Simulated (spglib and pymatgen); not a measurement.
```
CaBHO3
1.0
    3.59817     0.00000     0.00000
    0.00000     9.58592     0.00000
   -2.97663     0.00000     7.62098
Ca B H O
4 4 4 12
Direct
  0.91807   0.99269   0.20893
  0.08193   0.00731   0.79107
  0.08193   0.49269   0.29107
  0.91807   0.50731   0.70893
  0.70295   0.73594   0.92198
  0.29705   0.26406   0.07802
  0.29705   0.23594   0.57802
  0.70295   0.76406   0.42198
  0.19285   0.73603   0.14394
  0.80715   0.26397   0.85606
  0.80715   0.23603   0.35606
  0.19285   0.76397   0.64394
  0.68583   0.87958   0.92462
  0.31417   0.12042   0.07538
  0.31417   0.37958   0.57538
  0.68583   0.62042   0.42462
  0.47180   0.65456   0.78567
  0.52820   0.34544   0.21433
  0.52820   0.15456   0.71433
  0.47180   0.84544   0.28567
  0.99422   0.66588   0.06478
  0.00578   0.33412   0.93522
  0.00578   0.16588   0.43522
  0.99422   0.83412   0.56478
```

Question: Give the reciprocal lattice vectors (with 2π) and the volume of the Brillouin zone.

Answer: rows in 1/Å:
```
1.7462  0.0000  0.6820
0.0000  0.6555  0.0000
0.0000  0.0000  0.8245
```

Zone volume 0.9437 Å⁻³.

Question: How many irreducible k-points remain of a Γ-centred 13×5×6 mesh, with time reversal?

Answer: 120 of 390.

The structure is the DFT-relaxed one (GGA, GGA+U or r2SCAN) of Materials Project entry mp-1192226. By spglib and pymatgen, symprec 0.01 Å.
